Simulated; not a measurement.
# KBaLaWO6 (F-43m): how G0W0 depends on its starting point

How much of the starting functional survives in the G0W0 gap of KBaLaWO6 (F-43m)?

Program: an electronic-structure code. Level of theory: G0W0 on several functionals, plane waves, PAW. Results are calculated unless marked as measured.

### Step 1. The structure

It takes space group F-43m (No. 216, cubic). Conventional cell: a = 8.689 Å, b = 8.689 Å, c = 8.689 Å, α = 90.00°, β = 90.00°, γ = 90.00°. Nearest to K lie 12 O at 3.08 Å. Nearest to Ba lie 12 O at 3.08 Å. La has 6 O at 2.39 Å nearest. Nearest to W lie 6 O at 1.96 Å. O has 1 W at 1.96 Å and 1 La at 2.39 Å and 2 K at 3.08 Å and 2 Ba at 3.08 Å nearest. Farther neighbours and most contacts between anions are not listed.

Structure file:

```cif
data_structure
_symmetry_space_group_name_H-M 'P 1'
_symmetry_Int_Tables_number 1
_cell_length_a 6.1441
_cell_length_b 6.1441
_cell_length_c 6.1441
_cell_angle_alpha 60.000
_cell_angle_beta 60.000
_cell_angle_gamma 60.000
_cell_volume 164.01
loop_
_atom_site_label
_atom_site_type_symbol
_atom_site_fract_x
_atom_site_fract_y
_atom_site_fract_z
_atom_site_occupancy
K1 K 0.25000 0.25000 0.25000 1
Ba2 Ba 0.75000 0.75000 0.75000 1
La3 La 0.00000 0.00000 0.00000 1
W4 W 0.50000 0.50000 0.50000 1
O5 O 0.72549 0.27451 0.27451 1
O6 O 0.27451 0.72549 0.72549 1
O7 O 0.72549 0.72549 0.27451 1
O8 O 0.27451 0.27451 0.72549 1
O9 O 0.27451 0.72549 0.27451 1
O10 O 0.72549 0.27451 0.72549 1
```

The cell and positions are those that the Materials Project relaxed with its own functionals (PBE, PBE+U or r2SCAN), kept fixed. Spin-orbit coupling is left out unless a step names it.

### Step 2. G0W0 on PBE

Now the one-shot GW correction: screening in the RPA, then the self-energy of the levels asked for. This step takes PAW set soft_1 files.

This step: G0W0 on PBE, plane waves, PAW; PAW set soft_1.

input.yaml reads:

```yaml
crystal:
  lattice:
    - [0.0, 4.34454689, 4.34454689]
    - [4.34454689, 0.0, 4.34454689]
    - [4.34454689, 4.34454689, 0.0]
  atoms:
    - { symbol: K, position: [0.25, 0.25, 0.25] }
    - { symbol: Ba, position: [0.75, 0.75, 0.75] }
    - { symbol: La, position: [0.0, 0.0, 0.0] }
    - { symbol: W, position: [0.5, 0.5, 0.5] }
    - { symbol: O, position: [0.72548586, 0.27451414, 0.27451414] }
    - { symbol: O, position: [0.27451414, 0.72548586, 0.72548586] }
    - { symbol: O, position: [0.72548586, 0.72548586, 0.27451414] }
    - { symbol: O, position: [0.27451414, 0.27451414, 0.72548586] }
    - { symbol: O, position: [0.27451414, 0.72548586, 0.27451414] }
    - { symbol: O, position: [0.72548586, 0.27451414, 0.72548586] }
kpoints:
  mp_grid: { grid: [4, 4, 4] }
hamiltonian:
  xc: pbe
  pseudopotentials: { kind: paw, paw: { folder: soft_1 } }
scf:
  occupations: { method: fixed }
gw:
  n_empty_bands: 899
  ecut_chi: 180.0
  qp_bands: [v3, c3]
  qp_kpoints: band_edges
  screening: { model: contour_deformation }
```

Launch:

```
dft run input.yaml --threads 2 --pin off --max-ram 92160MiB --backend cuda --events-out ev --progress --plain --runs-dir out --devices 1 --max-vram 13GiB
```

Numbers of over 12 decimals in the logs are rounded to 6 here.

Output:

```text
GPUs: using 1 of 1 available (devices: 1).
Engine: dft, x86_64-unknown-linux-gnu
Pseudopotentials: kind: paw
Pseudopotential: K, paw, valence charge 9, recommended cutoff 420 eV (normal), soft_1/K.paw
Pseudopotential: Ba, paw, valence charge 10, recommended cutoff 420 eV (normal), soft_1/Ba.paw
Pseudopotential: La, paw, valence charge 11, recommended cutoff 420 eV (normal), soft_1/La.paw
Pseudopotential: W, paw, valence charge 14, recommended cutoff 420 eV (normal), soft_1/W.paw
Pseudopotential: O, paw, valence charge 6, recommended cutoff 420 eV (normal), soft_1/O.paw
Functional definition: PBE
  parameter kappa = 0.804
  parameter beta = 0.066725
  exchange = pbe_x(kappa = kappa, mu = beta*pi^2/3)
  correlation = pbe_c(beta = beta)
device memory: the entry about to start is reckoned to put 2.5 GiB on a device that reports 28.2 GiB free (of which the cap on the GPU budget leaves the run 13.0 GiB)
GPU FFT provider: cuFFT
GPU libraries: cuBLAS 13.8.2, cuFFT 12.4.0, cuSOLVER 12.3.4
Crystal: 10 atoms, lattice volume = 164.007 Å³
Basis set: ecut = 420 eV, 3143 PW (Γ)
Bands: 50, of which v1, the nominal top of the filled ones, is band 40 counted from 1 (39 counted from 0)
Symmetry: 24 space group operations
Space group: F-43m (ITA 216), of the structure as read, at distance tolerance 5.5e-5 Å
k-points: 8 of 64 (time reversal used)
Non-local potential: K, projectors of the file, l = 0: 3, l = 1: 2, l = 2: 2
Non-local potential: Ba, projectors of the file, l = 0: 3, l = 1: 2, l = 2: 2, l = 3: 2
Non-local potential: La, projectors of the file, l = 0: 3, l = 1: 2, l = 2: 2, l = 3: 3
Non-local potential: W, projectors of the file, l = 0: 3, l = 1: 2, l = 2: 2, l = 3: 1
Non-local potential: O, projectors of the file, l = 0: 2, l = 1: 2, l = 2: 1
PAW form: soft (Blöchl's): semilocal exchange-correlation on the pseudo side does not see the compensation charge
PAW one-centre angular grid: K, 110 points (default); XC on 64 Gauss nodes
PAW one-centre angular grid: Ba, 194 points (default); XC on 64 Gauss nodes
PAW one-centre angular grid: La, 590 points (default); XC on 64 Gauss nodes
PAW one-centre angular grid: W, 590 points (default); XC on 64 Gauss nodes
PAW one-centre angular grid: O, 110 points (default); XC on 64 Gauss nodes
Initial density: superposition of atomic densities (chi_scale 0.1, normalization cell, long waves kept (reshape's long-wave potential 0.02 eV rms))
Initial wavefunctions: pseudopotential atomic-orbital guess
GPU buffer pool allocated for 91125 grid points (all kernels)
GPU transforms: local potential and band sums: pruned to the plane-wave sphere, on 45×45×45
Functional: x = pbe(κ = 0.804, μ = 0.219515), c = pbe(β = 0.066725)
SCF iter   1: F=—  HF=-27549.771444 eV  |F-HF|=—  |Δ(HF+E_count)|=         —  Δρ=9.87e-2  dr2=5.23e1  ethr=3.10e-3  ⟨swp⟩=4.0  Hψ=1249  notcnv=0  defer=27
preconditioner: auto → Resta (q_TF=auto, 2.421 Å⁻¹)  ε∞=6.3  [insulator: Δε(μ)=1.178 eV  Ē_g=10.211 eV  n_scr=50 (ndim 8)  ℏωp=23.6 eV  f_vac=0.000  ε∞_Penn≈6.3]
SCF iter   2: F=—  HF=-27540.960128 eV  |F-HF|=—  |Δ(HF+E_count)|=    8.81e0  Δρ=4.20e-2  dr2=3.93e0  ethr=3.10e-3  ⟨swp⟩=4.6  Hψ=1217  notcnv=0  defer=44
SCF iter   3: F=—  HF=-27540.257391 eV  |F-HF|=—  |Δ(HF+E_count)|=   7.03e-1  Δρ=2.32e-2  dr2=6.53e-1  ethr=3.10e-3  ⟨swp⟩=3.0  Hψ=823  notcnv=0  defer=51
SCF iter   4: F=—  HF=-27540.162305 eV  |F-HF|=—  |Δ(HF+E_count)|=   9.51e-2  Δρ=1.03e-2  dr2=2.04e-1  ethr=8.16e-4  ⟨swp⟩=2.6  Hψ=607  notcnv=0  defer=56
SCF iter   5: F=—  HF=-27540.150856 eV  |F-HF|=—  |Δ(HF+E_count)|=   1.14e-2  Δρ=2.92e-3  dr2=1.61e-2  ethr=2.55e-4  ⟨swp⟩=3.0  Hψ=732  notcnv=0  defer=60
SCF iter   6: F=—  HF=-27540.159403 eV  |F-HF|=—  |Δ(HF+E_count)|=   8.55e-3  Δρ=5.76e-4  dr2=5.48e-4  ethr=2.02e-5  ⟨swp⟩=2.0  Hψ=677  notcnv=0  defer=60
SCF iter   7: F=—  HF=-27540.160038 eV  |F-HF|=—  |Δ(HF+E_count)|=   6.35e-4  Δρ=1.61e-4  dr2=9.65e-5  ethr=6.84e-7  ⟨swp⟩=2.1  Hψ=662  notcnv=0  defer=59
SCF iter   8: F=—  HF=-27540.160049 eV  |F-HF|=—  |Δ(HF+E_count)|=   1.10e-5  Δρ=6.80e-5  dr2=1.46e-5  ethr=1.21e-7  ⟨swp⟩=2.6  Hψ=693  notcnv=0  defer=55
SCF iter   9: F=—  HF=-27540.160048 eV  |F-HF|=—  |Δ(HF+E_count)|=   1.30e-6  Δρ=1.79e-5  dr2=1.13e-6  ethr=1.83e-8  ⟨swp⟩=2.0  Hψ=605  notcnv=0  defer=57
SCF iter  10: F=-27540.160047 eV  HF=-27540.160047 eV  |F-HF|=2.58e-8  |Δ(HF+E_count)|=   1.47e-7  Δρ=5.40e-6  dr2=8.35e-8  ethr=1.25e-10  ⟨swp⟩=12.4  Hψ=2218  notcnv=0
SCF 1 converged in 10 iterations: F = -27540.160047 eV  dr2 = 8.35e-8
  greatest PAW one-centre occupation: 1.000 electrons in one spin orbital (limit 2), on the W atom at site 3 (counted from 0), in its partial waves of l = 0
device memory: the entry about to start is reckoned to put 3.1 GiB on a device that reports 29.7 GiB free (of which the cap on the GPU budget leaves the run 13.0 GiB)
NSCF: frozen V_eff on 8 k-points
the band table was solved once the SCF had ended and its energy, with any forces and stress, was formed, with the checks that follow a solve (1547 applications of the Hamiltonian). They found nothing against the state; the energy, forces and stress were not computed again (output.eigenvalues in the input reference)
device memory: the entry about to start is reckoned to put 7.5 GiB on a device that reports 27.8 GiB free (of which the cap on the GPU budget leaves the run 13.0 GiB)
NSCF: frozen V_eff on 8 k-points
G₀W₀ screening: q 1/8
[... further progress lines ...]
device memory: the entry about to start is reckoned to put 1.1 GiB on a device that reports 38.2 GiB free (of which the cap on the GPU budget leaves the run 13.0 GiB)
NSCF: frozen V_eff on 1 k-points
SCF converged after 10 iterations
Free energy (F): -27540.160047 eV
Harris-Foulkes:  -27540.160047 eV  (|F-HF|=2.58e-8)
Internal energy: -27540.160047 eV  (E = F + TS)
E sigma→0 (E₀):  -27540.160047 eV
Fermi energy:    7.794920 eV
--- Per-component energies (eV) ---
  E_band       = -406.321176
  E_kinetic    = 2023.059591
  E_local      = -4629.522715  (includes V_loc(G=0)·N_el)
  E_nonlocal   = 480.680387
  E_hartree    = 1750.249924
  E_xc         = -1173.972789
  E_vxc        = -1217.856026  (∫ρ·V_xc dr)
  E_paw        = -20945.480740  (= ΣΔE_a)
  E_vpaw       = -563.177176  (= ΣTr[D̂ρ^β])
  E_aug_tail   = 0.004689  (compensation charges beyond the density's cutoff)
  E_ewald      = -5045.178396
  E_smearing   = -0.000000  (= −TS)
  E_closure    = -0.000000  (closes the sum)
  Σ components = -27540.160047   (vs F -27540.160047, Δ=0.00e0)
--- Band table (eV; the first three rows and the last of 8) ---
  k-point 0: bands = [... 36 lower, 7.2458, 7.7949, 7.7949, 7.7949, 10.4366, 10.4366, 10.4366, 12.8194, ... 6 higher]
  k-point 1: bands = [... 36 lower, 6.9543, 7.6241, 7.6241, 7.6737, 10.7453, 10.8060, 10.8060, 12.9455, ... 6 higher]
  k-point 2: bands = [... 36 lower, 7.0411, 7.4388, 7.4388, 7.5091, 11.1246, 11.1522, 11.1522, 12.9327, ... 6 higher]
  k-point 7: bands = [... 36 lower, 7.1294, 7.2026, 7.4663, 7.5687, 10.9921, 11.0396, 11.6307, 12.9781, ... 6 higher]
--- G₀W₀: contour deformation, 7 samples at zero and on the imaginary axis and 2 off it, 64 q-points, 899 empty bands' worth ---
  eigenvalues of the whole cell's RPA ε∞ on this k-mesh (on a slab, of 1 + 4πα/V) = 4.4182, 4.4182, 4.4182; static W/v taken at q = 0 is 0.226338
  bands read: the sum over 939 bands ends inside a degenerate multiplet in 2 slots, whose members it reads at an even weight; the widest, k=0: bands 938 to 940 (counted from 1) at 2/3 each
  gw.qp_kpoints: band_edges: 8 of 8 stored k-points solved, in 1 pass; an edge of the gap read off the rows below is read off those points alone
    ik  band        ε_KS         Σx   Σc(E_QP)       V_xc       Z   E_QP_lin       E_QP  E_QP is
     0    38      7.7949   -25.4869     4.4401   -20.4266  0.7171     7.1672     7.1747  root
     0    39      7.7949   -25.4869     4.4401   -20.4266  0.7171     7.1672     7.1747  root
     0    40      7.7949   -25.4869     4.4401   -20.4266  0.7171     7.1672     7.1747  root
     0    41     10.4366   -13.0662    -4.2451   -17.9130  0.7848    11.0425    11.0383  root
     0    42     10.4366   -13.0662    -4.2451   -17.9130  0.7848    11.0425    11.0383  root
     0    43     10.4366   -13.0662    -4.2451   -17.9130  0.7848    11.0425    11.0383  root
     1    38      7.6241   -25.1168     4.4036   -20.0741  0.7173     6.9767     6.9849  root
     1    39      7.6241   -25.1168     4.4036   -20.0741  0.7173     6.9767     6.9849  root
     1    40      7.6737   -25.3036     4.4383   -20.2396  0.7161     7.0401     7.0480  root
     1    41     10.7453   -13.8426    -4.4202   -18.9603  0.7770    11.4490    11.4427  root
     1    42     10.8060   -14.1547    -4.3802   -19.2758  0.7741    11.5541    11.5470  root
     1    43     10.8060   -14.1547    -4.3802   -19.2758  0.7741    11.5541    11.5470  root
     2    38      7.4388   -24.7986     4.3844   -19.7618  0.7167     6.7774     6.7864  root
     2    39      7.4388   -24.7986     4.3844   -19.7618  0.7167     6.7774     6.7864  root
     2    40      7.5091   -25.0529     4.4461   -19.9726  0.7146     6.8665     6.8750  root
     2    41     11.1246   -15.1767    -4.6967   -20.7266  0.7645    11.9887    11.9777  root
     2    42     11.1522   -15.2025    -4.6920   -20.8278  0.7634    12.0987    12.0855  root
     2    43     11.1522   -15.2025    -4.6920   -20.8278  0.7634    12.0987    12.0855  root
     3    38      7.5001   -25.1270     4.3539   -20.1161  0.7201     6.8343     6.8432  root
     3    39      7.5001   -25.1270     4.3539   -20.1161  0.7201     6.8343     6.8432  root
     3    40      7.7793   -25.4391     4.4387   -20.3775  0.7171     7.1487     7.1564  root
     3    41     10.3526   -12.8678    -4.3345   -17.7967  0.7870    10.9512    10.9470  root
     3    42     11.1143   -15.0837    -4.4728   -20.3655  0.7647    11.9327    11.9233  root
     3    43     11.1143   -15.0837    -4.4728   -20.3655  0.7647    11.9327    11.9233  root
[...]
6    42     11.6337   -16.5664    -4.5945   -21.9849  0.7477    12.4693    12.4577  root
     6    43     11.6337   -16.5664    -4.5945   -21.9849  0.7477    12.4693    12.4577  root
     7    38      7.2026   -25.7581     4.2225   -20.8553  0.7316     6.5133     6.5224  root
     7    39      7.4663   -25.2184     4.2960   -20.2496  0.7238     6.7845     6.7935  root
     7    40      7.5687   -25.2273     4.3580   -20.2128  0.7205     6.9035     6.9123  root
     7    41     10.9921   -14.5997    -4.5518   -19.9289  0.7694    11.7780    11.7695  root
     7    42     11.0396   -14.9450    -4.4952   -20.2446  0.7665    11.8532    11.8440  root
     7    43     11.6307   -16.5367    -4.6055   -21.9680  0.7479    12.4682    12.4565  root
```

The job ended after 72 s (1 × NVIDIA H100 80GB HBM3 (shared by 6 runs) with 2 threads of AMD EPYC 7R13 (Zen 3), shared host; peak memory 3 GiB).

In the SCF lines HF is the Harris–Foulkes energy and dr2 the Hartree energy of the density residual, in eV; the loop may stop once dr2 is under the threshold and the program's other checks hold. Hψ counts applications of the Hamiltonian.

This step gave:

```
bands summed                                 : 939
RPA ε∞ on this mesh (eigenvalues)            : 4.418, 4.418, 4.418
plane waves in the screening matrix          : 893
q-points in the mesh                         : 64
G0W0 gap on the mesh                         : 3.707 eV
k of the valence top                         : 0, 0, 0
k of the conduction bottom                   : 0, -0.5, -0.5
starting gap on the mesh                     : 2.495 eV
Z at the valence top                         : 0.7171
Z at the conduction bottom                   : 0.7883
least direct G0W0 gap on the computed points : 3.744 eV
```

The gap on the mesh goes from 2.50 eV to 3.71 eV, a correction of +1.21 eV. Between the two edge states, bare exchange in place of the xc potential would open the gap by 10.06 eV, and correlation takes back 8.85 eV.

(Continued in part 2 of 2.)

[Paths, hosts, dates, memory and timing lines, banners, echoed tables and standing remarks are left out of the program output.]

[Logs are printed without paths, hosts, clocks, repeated set-up lines and the standing remarks that a program may print on its own settings, such as how far it seeks lower states.]

[Runs of the session that timed out or met a known fault of the program may be left out.]

[Cells called generated may have been cut or substituted from an entry of the Crystallography Open Database or the Materials Project.]

[Hosts, paths, dates, database ids (printed as entryN), source tags and the programs' standing remarks are cut or masked in the printed files.]
